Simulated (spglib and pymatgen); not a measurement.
Er₅(Si₅Ir₂)₂ in P4/mbm

```cif
data_Er10Ir8Si20
_chemical_formula_sum 'Er10 Si20 Ir8'
_space_group_name_H-M_alt 'P4/mbm'
_space_group_IT_number 127
_space_group_name_Hall '-P 4 2ab'
_cell_length_a 12.61710
_cell_length_b 12.61710
_cell_length_c 4.24604
_cell_angle_alpha 90.000
_cell_angle_beta 90.000
_cell_angle_gamma 90.000
loop_
_atom_site_label
_atom_site_type_symbol
_atom_site_symmetry_multiplicity
_atom_site_Wyckoff_symbol
_atom_site_fract_x
_atom_site_fract_y
_atom_site_fract_z
_atom_site_occupancy
Er1 Er 2 a 0.00000 0.00000 0.00000 1
Er2 Er 4 h 0.17513 0.32487 0.50000 1
Er3 Er 4 h 0.38412 0.11588 0.50000 1
Si1 Si 4 g 0.06545 0.43455 0.00000 1
Si2 Si 8 i 0.20048 0.16398 0.00000 1
Si3 Si 8 j 0.00375 0.15611 0.50000 1
Ir1 Ir 8 i 0.02048 0.24589 0.00000 1
```

Problem. Do the factor-group analysis of the Γ-point phonons.

Solution. Point group 4/mmm, 38 atoms in the primitive cell, 114 modes. Γ = 9A1g + 9A2g + 9B1g + 9B2g + 9Eg + 4A1u + 7A2u + 6B1u + 3B2u + 20Eu. Acoustic: A2u + Eu. IR active: 6A2u + 19Eu. Raman active: 9A1g + 9B1g + 9B2g + 9Eg. Silent: 9A2g + 4A1u + 6B1u + 3B2u. (Labels as in phonopy's character tables, standard setting.)

Problem. State what symmetry allows for the dielectric, piezoelectric and elastic tensors.

Solution. 
```
Property                                                                               Result
------------------------  -------------------------------------------------------------------
Point group                                                                             4/mmm
Centre of inversion                                                                       yes
Chiral (Sohncke) group                                                                     no
Spontaneous polarisation                                                            forbidden
Dielectric tensor                                       2 independent; non-zero ε11, ε22, ε33
Piezoelectric tensor                                                                 all zero
Elastic tensor            6 independent; non-zero C11, C12, C13, C22, C23, C33, C44, C55, C66
```

(Cartesian frame: a along x, b in the xy plane; Voigt indices.)

Structure: Materials Project mp-1195957, relaxed with DFT. (spglib and pymatgen; tolerance 0.01 Å.)
